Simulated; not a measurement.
## How fast states decay through SrHfMgTiO6

A new crystal, SrHfMgTiO6: structure, gap and complex bands. It is built by putting Ti for Zr, Mg for Ba in the BaSrHfZrO6 structure of space group F-43m, with the volume rescaled by atomic radii. The parent structure comes from the Materials Project.

Main program and level: unnamed code; PBEsol DFT, plane waves, PAW files, in the first sound run; inputs show where later runs differ.

The structure was built from a prototype and need not be the compound's stable phase.

## (1) Set-up

Symmetry: F-43m, No. 216, cubic system. The conventional cell has a = 7.952 Å, b = 7.952 Å, c = 7.952 Å, α = 90.00°, β = 90.00°, γ = 90.00°. Nearest to Mg lie 12 O at 2.81 Å. Nearest to Sr lie 12 O at 2.81 Å. Nearest to Ti lie 6 O at 2.00 Å. Hf has 6 O at 1.97 Å nearest. Nearest to O lie 1 Hf at 1.97 Å and 1 Ti at 2.00 Å and 2 Mg at 2.81 Å and 2 Sr at 2.81 Å. It derives from BaSrHfZrO6. Ti for Zr, Mg for Ba in the BaSrHfZrO6 structure of space group F-43m. Farther neighbours and most contacts between anions are not listed.

Structure file:

```cif
data_structure
_symmetry_space_group_name_H-M 'F-43m'
_symmetry_Int_Tables_number 216
_cell_length_a 7.9516
_cell_length_b 7.9516
_cell_length_c 7.9516
_cell_angle_alpha 90.000
_cell_angle_beta 90.000
_cell_angle_gamma 90.000
_cell_volume 502.77
loop_
_atom_site_label
_atom_site_type_symbol
_atom_site_symmetry_multiplicity
_atom_site_Wyckoff_symbol
_atom_site_fract_x
_atom_site_fract_y
_atom_site_fract_z
_atom_site_occupancy
Mg1 Mg 4 d 0.25000 0.25000 0.75000 1
Sr1 Sr 4 c 0.25000 0.25000 0.25000 1
Ti1 Ti 4 b 0.50000 0.00000 0.00000 1
Hf1 Hf 4 a 0.00000 0.00000 0.00000 1
O1 O 24 f 0.24816 0.00000 0.00000 1
```

## (2) Relaxing the new crystal

The substituted atoms don't fit the parent's cell, so cell and atoms relax together. A small smearing keeps the run stable in case the gap closes on the way.

input.yaml reads:

```yaml
crystal:
  lattice:
    - [0.0, 3.9758069044, 3.9758069044]
    - [3.9758069044, 0.0, 3.9758069044]
    - [3.9758069044, 3.9758069044, 0.0]
  atoms:
    - { symbol: Mg, position: [0.25, 0.25, 0.25] }
    - { symbol: Sr, position: [0.75, 0.75, 0.75] }
    - { symbol: Ti, position: [0.5, 0.5, 0.5] }
    - { symbol: Hf, position: [0.0, 0.0, 0.0] }
    - { symbol: O, position: [0.75183574, 0.24816426, 0.24816426] }
    - { symbol: O, position: [0.24816426, 0.75183574, 0.75183574] }
    - { symbol: O, position: [0.24816426, 0.75183574, 0.24816426] }
    - { symbol: O, position: [0.75183574, 0.24816426, 0.75183574] }
    - { symbol: O, position: [0.24816426, 0.24816426, 0.75183574] }
    - { symbol: O, position: [0.75183574, 0.75183574, 0.24816426] }
kpoints:
  mp_grid: { grid: [6, 6, 6] }
scf:
  occupations: { method: gaussian, width: 0.03 }
hamiltonian:
  xc: pbesol
output:
  forces: true
  stress: true
relax:
  f_tol: 0.02
  max_steps: 60
  cell: {}
```

Run with:

```
dft run input.yaml --threads 2 --pin off --max-ram 4096MiB --backend cpu --events-out ev --progress --plain --runs-dir out
```

Numbers of over 12 decimals in the logs are rounded to 6 here.

Output:

```text
Engine: dft, aarch64-unknown-linux-gnu
Pseudopotentials: kind: paw
Pseudopotential: Mg, paw, valence charge 10, recommended cutoff 420 eV (normal), Mg.paw
Pseudopotential: Sr, paw, valence charge 10, recommended cutoff 420 eV (normal), Sr.paw
Pseudopotential: Ti, paw, valence charge 12, recommended cutoff 420 eV (normal), Ti.paw
Pseudopotential: Hf, paw, valence charge 26, recommended cutoff 420 eV (normal), Hf.paw
Pseudopotential: O, paw, valence charge 6, recommended cutoff 420 eV (normal), O.paw
Functional definition: PBEsol
  exchange = pbesol_x
  correlation = pbesol_c
Crystal: 10 atoms, lattice volume = 125.691 Å³
Basis set: ecut = 420 eV, 2445 PW (Γ), exchange–correlation on 80×80×80 points (8 copies of the dense FFT grid, shifted against one another)
Bands: 57, of which v1, the nominal top of the filled ones, is band 47 counted from 1 (46 counted from 0)
Symmetry: 24 space group operations
Space group: F-43m (ITA 216), of the structure as read, at distance tolerance 5.0e-5 Å
k-points: 16 of 216 (time reversal used)
Non-local potential: Mg, projectors of the file, l = 0: 3, l = 1: 2, l = 2: 1
Non-local potential: Sr, projectors of the file, l = 0: 3, l = 1: 2, l = 2: 2
Non-local potential: Ti, projectors of the file, l = 0: 3, l = 1: 2, l = 2: 3, l = 3: 1
Non-local potential: Hf, projectors of the file, l = 0: 3, l = 1: 2, l = 2: 2, l = 3: 3
Non-local potential: O, projectors of the file, l = 0: 2, l = 1: 2, l = 2: 1
PAW form: soft (Blöchl's): semilocal exchange-correlation on the pseudo side does not see the compensation charge
PAW frozen core: Mg, regenerated for the run's functional, and the local potential with it (the file was generated under x = pbe(κ = 0.804, μ = 0.219515), c = pbe(β = 0.066725))
PAW frozen core: Sr, regenerated for the run's functional, and the local potential with it (the file was generated under x = pbe(κ = 0.804, μ = 0.219515), c = pbe(β = 0.066725))
PAW frozen core: Ti, regenerated for the run's functional, and the local potential with it (the file was generated under x = pbe(κ = 0.804, μ = 0.219515), c = pbe(β = 0.066725))
PAW frozen core: Hf, regenerated for the run's functional, and the local potential with it (the file was generated under x = pbe(κ = 0.804, μ = 0.219515), c = pbe(β = 0.066725))
PAW frozen core: O, regenerated for the run's functional, and the local potential with it (the file was generated under x = pbe(κ = 0.804, μ = 0.219515), c = pbe(β = 0.066725))
PAW one-centre angular grid: Mg, 110 points (default); XC on 64 Gauss nodes
PAW one-centre angular grid: Sr, 110 points (default); XC on 64 Gauss nodes
PAW one-centre angular grid: Ti, 590 points (default); XC on 64 Gauss nodes
PAW one-centre angular grid: Hf, 590 points (default); XC on 64 Gauss nodes
PAW one-centre angular grid: O, 110 points (default); XC on 64 Gauss nodes
Initial density: superposition of atomic densities (neutral atoms: chi_scale 0, normalization atom), corrected by the library's trained network
Initial wavefunctions: pseudopotential atomic-orbital guess
Functional: x = pbesol(κ = 0.804, μ = 0.123457), c = pbesol(β = 0.046)
SCF iter   1: F=—  HF=-26854.852593 eV  |F-HF|=—  |Δ(HF+E_count)|=         —  Δρ=1.65e-2  dr2=2.87e-1  ethr=1.77e-3  ⟨swp⟩=7.6  Hψ=4161  notcnv=0  defer=1
preconditioner: auto → Resta (q_TF=auto, 2.599 Å⁻¹)  ε∞=5.2  [insulator: Δε(μ)=1.462 eV  Ē_g=13.930 eV  σ=0.030 eV  W_gap=1.00  n_scr=26 (ndim 8)  ℏωp=28.5 eV  f_vac=0.006  D(μ)=0.00/eV (n_scr^D=0)  ε∞_Penn≈5.2]
SCF iter   2: F=—  HF=-26854.791665 eV  |F-HF|=—  |Δ(HF+E_count)|=   6.09e-2  Δρ=4.54e-3  dr2=2.96e-2  ethr=3.05e-4  ⟨swp⟩=2.0  Hψ=1403  notcnv=0  defer=90
SCF iter   3: F=—  HF=-26854.786836 eV  |F-HF|=—  |Δ(HF+E_count)|=   4.83e-3  Δρ=1.32e-3  dr2=2.60e-3  ethr=3.15e-5  ⟨swp⟩=2.0  Hψ=1166  notcnv=0  defer=92
SCF iter   4: F=—  HF=-26854.786676 eV  |F-HF|=—  |Δ(HF+E_count)|=   1.60e-4  Δρ=3.56e-4  dr2=1.73e-4  ethr=2.76e-6  ⟨swp⟩=2.0  Hψ=1495  notcnv=0  defer=92
SCF iter   5: F=—  HF=-26854.786423 eV  |F-HF|=—  |Δ(HF+E_count)|=   2.53e-4  Δρ=1.32e-4  dr2=3.75e-5  ethr=1.84e-7  ⟨swp⟩=2.8  Hψ=1553  notcnv=0  defer=92
SCF iter   6: F=—  HF=-26854.786418 eV  |F-HF|=—  |Δ(HF+E_count)|=   4.86e-6  Δρ=4.44e-5  dr2=4.60e-6  ethr=3.99e-8  ⟨swp⟩=2.2  Hψ=1380  notcnv=0  defer=92
SCF iter   7: F=—  HF=-26854.786416 eV  |F-HF|=—  |Δ(HF+E_count)|=   2.56e-6  Δρ=9.18e-6  dr2=2.19e-7  ethr=4.90e-9  ⟨swp⟩=2.0  Hψ=1507  notcnv=0  defer=92
SCF iter   8: F=-26854.786416 eV  HF=-26854.786416 eV  |F-HF|=2.51e-9  |Δ(HF+E_count)|=   5.93e-8  Δρ=1.62e-6  dr2=3.42e-9  ethr=1.06e-10  ⟨swp⟩=4.9  Hψ=3269  notcnv=0
SCF 1 converged in 8 iterations: F = -26854.786416 eV  dr2 = 3.42e-9
  greatest PAW one-centre occupation: 1.000 electrons in one spin orbital (limit 2), on the Mg atom at site 0 (counted from 0), in its partial waves of l = 0
relax step   1: F+E_penalty+E_count = -26854.78641560 eV  Δ(F+E_penalty+E_count) = +0.000e0 eV  max|allowed force component| = 3.095e0 eV/Å  Δτ_max = 0.0000 Å  P = +0.567 GPa  Ω = 125.691 Å³  (8 SCF iters, dr2 threshold 1.00e-7 eV, accepted)
Crystal: 10 atoms, lattice volume = 125.508 Å³
Initial density: handed on by an earlier stage of this run
Initial wavefunctions: those handed on with the density
iter 1 solved again at ethr=8.54e-5 eV; its pass at ethr=3.10e-3 eV (dr2=8.03e-2 eV) is discarded
SCF iter   1: F=—  HF=-26855.432006 eV  |F-HF|=—  |Δ(HF+E_count)|=         —  Δρ=6.58e-3  dr2=8.11e-2  ethr=8.54e-5  ⟨swp⟩=2.2  Hψ=3946  notcnv=0
preconditioner: auto → Resta (q_TF=auto, 2.600 Å⁻¹)  ε∞=5.0  [insulator: Δε(μ)=1.589 eV  Ē_g=14.234 eV  σ=0.030 eV  W_gap=1.00  n_scr=26 (ndim 8)  ℏωp=28.5 eV  f_vac=0.005  D(μ)=0.00/eV (n_scr^D=0)  ε∞_Penn≈5.0]
SCF iter   2: F=—  HF=-26855.424324 eV  |F-HF|=—  |Δ(HF+E_count)|=   7.68e-3  Δρ=3.40e-3  dr2=2.45e-2  ethr=8.54e-5  ⟨swp⟩=3.1  Hψ=1335  notcnv=0
SCF iter   3: F=—  HF=-26855.422911 eV  |F-HF|=—  |Δ(HF+E_count)|=   1.41e-3  Δρ=1.17e-3  dr2=1.91e-3  ethr=2.60e-5  ⟨swp⟩=3.0  Hψ=1849  notcnv=0
SCF iter   4: F=—  HF=-26855.419657 eV  |F-HF|=—  |Δ(HF+E_count)|=   3.25e-3  Δρ=3.43e-4  dr2=8.42e-5  ethr=2.04e-6  ⟨swp⟩=2.0  Hψ=1678  notcnv=0
SCF iter   5: F=—  HF=-26855.419700 eV  |F-HF|=—  |Δ(HF+E_count)|=   4.33e-5  Δρ=1.01e-4  dr2=9.16e-6  ethr=8.96e-8  ⟨swp⟩=2.0  Hψ=1602  notcnv=0
SCF iter   6: F=-26855.419698 eV  HF=-26855.419699 eV  |F-HF|=1.02e-7  |Δ(HF+E_count)|=   1.36e-6  Δρ=2.03e-5  dr2=4.30e-7  ethr=1.06e-9  ⟨swp⟩=5.0  Hψ=3523  notcnv=0
SCF 2 converged in 6 iterations: F = -26855.419698 eV  dr2 = 4.30e-7
[...]
SCF iter   3: F=—  HF=-26855.430675 eV  |F-HF|=—  |Δ(HF+E_count)|=   1.86e-4  Δρ=1.71e-4  dr2=8.02e-5  ethr=7.69e-7  ⟨swp⟩=2.1  Hψ=1297  notcnv=0
SCF iter   4: F=—  HF=-26855.430633 eV  |F-HF|=—  |Δ(HF+E_count)|=   4.22e-5  Δρ=8.42e-5  dr2=1.66e-5  ethr=8.53e-8  ⟨swp⟩=2.0  Hψ=1604  notcnv=0
SCF iter   5: F=—  HF=-26855.430630 eV  |F-HF|=—  |Δ(HF+E_count)|=   2.50e-6  Δρ=3.48e-5  dr2=4.00e-6  ethr=1.77e-8  ⟨swp⟩=2.1  Hψ=1192  notcnv=0
SCF iter   6: F=-26855.430629 eV  HF=-26855.430629 eV  |F-HF|=1.59e-7  |Δ(HF+E_count)|=   1.45e-6  Δρ=8.23e-6  dr2=1.95e-7  ethr=1.06e-9  ⟨swp⟩=5.0  Hψ=3409  notcnv=0
SCF 3 converged in 6 iterations: F = -26855.430629 eV  dr2 = 1.95e-7
relax step   3: F+E_penalty+E_count = -26855.43062869 eV  Δ(F+E_penalty+E_count) = -1.093e-2 eV  max|allowed force component| = 3.504e-2 eV/Å  Δτ_max = 0.0005 Å  P = +0.069 GPa  Ω = 124.302 Å³  energy of the carried Pulay correction = +5.205e-3 eV  (6 SCF iters, dr2 threshold 1.00e-6 eV, accepted)
[...]
relax step   4: F+E_penalty+E_count = -26855.43052713 eV  Δ(F+E_penalty+E_count) = +1.016e-4 eV  max|allowed force component| = 1.836e-3 eV/Å  Δτ_max = 0.0008 Å  P = -0.001 GPa  Ω = 124.353 Å³  energy of the carried Pulay correction = +5.013e-3 eV  (6 SCF iters, dr2 threshold 7.68e-8 eV, accepted)
[...]
relax step   5: F+E_penalty+E_count = -26855.42599382 eV  Δ(F+E_penalty+E_count) = +4.533e-3 eV  max|allowed force component| = 1.379e-3 eV/Å  Δτ_max = 0.0000 Å  P = -0.052 GPa  Ω = 124.353 Å³  stress off target by 5.19e-2 GPa  SCF on the basis re-selected at this cell (its energy is not comparable with the rows above)  (6 SCF iters)
[...]
relax step   6: F+E_penalty+E_count = -26855.42613475 eV  Δ(F+E_penalty+E_count) = -1.409e-4 eV  max|allowed force component| = 6.595e-5 eV/Å  Δτ_max = 0.0000 Å  P = +0.000 GPa  Ω = 124.318 Å³  energy of the carried Pulay correction = +1.351e-4 eV  (6 SCF iters, dr2 threshold 6.73e-9 eV, accepted)
iter 1 solved again at ethr=2.81e-7 eV; its pass at ethr=3.10e-3 eV (dr2=2.64e-4 eV) is discarded
SCF iter   1: F=—  HF=-26855.426112 eV  |F-HF|=—  |Δ(HF+E_count)|=         —  Δρ=1.46e-6  dr2=3.36e-9  ethr=2.81e-7  ⟨swp⟩=4.0  Hψ=6843  notcnv=0
eigensolver tolerance schedule: the retry pair's looser diagonalisation over-reported the residual by 78517.08 of it (diagonalisation noise at an unbounded share of the residual, at the tolerance the schedule requests for it); recorded, not acted on — ethr = c·dr2/N_el stays at c = 1.0e-1
preconditioner: auto → Resta (q_TF=auto, 2.604 Å⁻¹)  ε∞=5.0  [insulator: Δε(μ)=1.625 eV  Ē_g=14.378 eV  σ=0.030 eV  W_gap=1.00  n_scr=26 (ndim 8)  ℏωp=28.6 eV  f_vac=0.004  D(μ)=0.00/eV (n_scr^D=0)  ε∞_Penn≈5.0]
SCF iter   2: F=—  HF=-26855.426135 eV  |F-HF|=—  |Δ(HF+E_count)|=   2.23e-5  Δρ=9.78e-7  dr2=9.91e-10  ethr=3.58e-12  ⟨swp⟩=4.4  Hψ=3111  notcnv=0
SCF iter   3: F=—  HF=-26855.426135 eV  |F-HF|=—  |Δ(HF+E_count)|=  2.00e-10  Δρ=5.32e-7  dr2=3.39e-10  ethr=1.05e-12  ⟨swp⟩=2.3  Hψ=1475  notcnv=0
iter 4 did not close the SCF: its close was put off for the readings that it lacked (scf_convergence_deferred on its scf_iter line)
SCF iter   4: F=-26855.426135 eV  HF=-26855.426135 eV  |F-HF|=3.27e-11  |Δ(HF+E_count)|=  9.46e-11  Δρ=1.42e-7  dr2=3.79e-11  ethr=1.00e-12  ⟨swp⟩=1.9  Hψ=1113  notcnv=0
iter 5 did not close the SCF: its close was put off for the readings that it lacked (scf_convergence_deferred on its scf_iter line)
SCF iter   5: F=-26855.426135 eV  HF=-26855.426135 eV  |F-HF|=1.82e-11  |Δ(HF+E_count)|=  3.64e-12  Δρ=6.21e-8  dr2=1.03e-11  ethr=1.00e-12  ⟨swp⟩=1.0  Hψ=912  notcnv=0
iter 6 did not close the SCF: its close was put off for the readings that it lacked (scf_convergence_deferred on its scf_iter line)
SCF iter   6: F=-26855.426135 eV  HF=-26855.426135 eV  |F-HF|=0.00e0  |Δ(HF+E_count)|=  1.09e-11  Δρ=2.47e-8  dr2=8.06e-13  ethr=1.00e-12  ⟨swp⟩=1.0  Hψ=912  notcnv=0
iter 7 did not close the SCF: its close was put off for the readings that it lacked (scf_convergence_deferred on its scf_iter line)
SCF iter   7: F=-26855.426135 eV  HF=-26855.426135 eV  |F-HF|=3.64e-12  |Δ(HF+E_count)|=  3.64e-12  Δρ=1.67e-8  dr2=2.72e-13  ethr=1.00e-12  ⟨swp⟩=1.0  Hψ=912  notcnv=0
SCF iter   8: F=-26855.426135 eV  HF=-26855.426135 eV  |F-HF|=7.28e-12  |Δ(HF+E_count)|=  3.64e-12  Δρ=7.61e-9  dr2=7.13e-14  ethr=1.00e-12  ⟨swp⟩=2.0  Hψ=2469  notcnv=0
SCF 7 converged in 8 iterations: F = -26855.426135 eV  dr2 = 7.13e-14
relax step   7: F+E_penalty+E_count = -26855.42613475 eV  Δ(F+E_penalty+E_count) = -4.366e-11 eV  max|allowed force component| = 6.478e-5 eV/Å  Δτ_max = 0.0000 Å  P = -0.001 GPa  Ω = 124.318 Å³  stress off target by 9.37e-4 GPa  SCF on the basis re-selected at this cell (its energy is not comparable with the rows above)  (8 SCF iters)
basis re-selected at this cell: Δ(F+E_penalty+E_count) = -4.366e-11 eV, ΔP = -0.001 GPa vs the last step (what re-selecting the basis moved, of the pressure what is left beyond the Pulay correction that the steps carried, after the strain that the cell walked since its last selection, with what the two solves' SCF thresholds leave and, on support functions, any second-order correction that the steps lacked; it is no  [...]
SCF converged after 8 iterations
Free energy (F): -26855.426135 eV
Harris-Foulkes:  -26855.426135 eV  (|F-HF|=7.28e-12)
Internal energy: -26855.426135 eV  (E = F + TS)
E sigma→0 (E₀):  -26855.426135 eV
Fermi energy:    10.548172 eV
--- Per-component energies (eV) ---
  E_band       = -659.008561
  E_kinetic    = 2069.670173
  E_local      = -11632.651912  (includes V_loc(G=0)·N_el)
  E_nonlocal   = -644.283476
  E_hartree    = 4867.947329
  E_xc         = -1036.076208
  E_vxc        = -1152.741611  (∫ρ·V_xc dr)
  E_paw        = -11669.813171  (= ΣΔE_a)
  E_vpaw       = 965.088765  (= ΣTr[D̂ρ^β])
  E_aug_tail   = 0.014818  (compensation charges beyond the density's cutoff)
  E_ewald      = -8812.029101
  E_core_change = 1.795413  (= ΣΔE_core)
  E_smearing   = -0.000000  (= −TS)
  E_closure    = 0.000000  (closes the sum)
  Σ components = -26855.426135   (vs F -26855.426135, Δ=0.00e0)
--- Forces (eV/Å), atoms counted from 1 ---
  atom   1  Mg     0.00000000    -0.00000000    -0.00000000
  atom   2  Sr     0.00000000    -0.00000000    -0.00000000
  atom   3  Ti    -0.00000000     0.00000000     0.00000000
  atom   4  Hf     0.00000000    -0.00000000    -0.00000000
  atom   5  O      0.00006478     0.00000000    -0.00000000
  atom   6  O     -0.00006478    -0.00000000    -0.00000000
  atom   7  O      0.00000000     0.00006478     0.00000000
  atom   8  O     -0.00000000    -0.00006478     0.00000000
  atom   9  O      0.00000000     0.00000000     0.00006478
  atom  10  O     -0.00000000    -0.00000000    -0.00006478
  max |Σ_I F_I| component: 1.08e-18 eV/Å
--- Stress (GPa, compression-positive) ---
       -0.000937      -0.000000      -0.000000
       -0.000000      -0.000937      -0.000000
       -0.000000      -0.000000      -0.000937
  P = ⅓ Tr σ = -0.0009 GPa (-0.009 kbar)
--- Relaxed structure (5 steps of the walk, 5 accepted, 2 SCFs on fresh bases) ---
  F+E_penalty+E_count = -26855.42613475 eV   max|allowed force component| = 6.478e-5 eV/Å   (the final SCF, on the basis selected at the relaxed cell)
  cell:  # Å, volume = 124.3181 Å³
    - [0, 3.961274, 3.961274]
    - [3.961274, 0, 3.961274]
    - [3.961274, 3.961274, 0]
  atoms:
    - { symbol: Mg, position: [0.25, 0.25, 0.25] }
    - { symbol: Sr, position: [0.75, 0.75, 0.75] }
    - { symbol: Ti, position: [0.5, 0.5, 0.5] }
    - { symbol: Hf, position: [5.100340445313504e-19, 1.717157225949307e-19, -5.15317605226579e-19] }
    - { symbol: O, position: [0.743216, 0.256784, 0.256784] }
    - { symbol: O, position: [0.256784, 0.743216, 0.743216] }
    - { symbol: O, position: [0.256784, 0.743216, 0.256784] }
    - { symbol: O, position: [0.743216, 0.256784, 0.743216] }
    - { symbol: O, position: [0.256784, 0.256784, 0.743216] }
    - { symbol: O, position: [0.743216, 0.743216, 0.256784] }
```

Elapsed: 42 s, on 2 threads of Arm Neoverse V1, shared host; peak memory 0.47 GiB; 82 s of CPU time.

Relaxation path:

```csv
step,energy less that of the first step (eV),largest force component (eV/Å),pressure (GPa),volume (Å³)
1,0.0000,3.0953,0.57,125.69
2,-0.6333,0.0691,-1.71,125.51
3,-0.6442,0.0350,0.07,124.30
4,-0.6441,0.0018,0.00,124.35
5*,-0.6396,0.0014,-0.05,124.35
6,-0.6397,0.0001,0.00,124.32
7*,-0.6397,0.0001,0.00,124.32
```

Relaxation steps marked * repeat the geometry before them on a plane-wave basis chosen anew for their cell, so energy and pressure can jump there.

Forces are held to the 24 operations that the run works with; a distortion that breaks them can't arise in this run.

```csv
"conventional cell, symmetrised",before,after,change
a (Å),7.952,7.923,-0.4 %
b (Å),7.952,7.923,-0.4 %
c (Å),7.952,7.923,-0.4 %
volume (Å³/atom),12.57,12.43,-1.1 %
```

The atoms that moved most (Å, as changes of fractional coordinates times the final cell):

```csv
atom,dx,dy,dz,length
O10,0.000,0.000,-0.068,0.068
O8,0.000,-0.068,0.000,0.068
O6,-0.068,0.000,0.000,0.068
O9,0.000,0.000,0.068,0.068
O7,0.000,0.068,0.000,0.068
O5,0.068,0.000,0.000,0.068
```

This step gave:

```yaml
free_energy: -26855.4261 eV
fermi_energy: 10.55 eV
pressure: -9.37e-4 GPa
```

The largest force component on a free atom ends at 6.5e-5 eV/Å.

[end of part 1 of 3]

[Logs are printed without paths, hosts, clocks, repeated set-up lines and the standing remarks that a program may print on its own settings, such as how far it seeks lower states.]

[Hosts, paths, dates, database ids (printed as entryN), source tags and the programs' standing remarks are cut or masked in the printed files.]

[New means built here by substitution; the compound itself may be known and measured.]
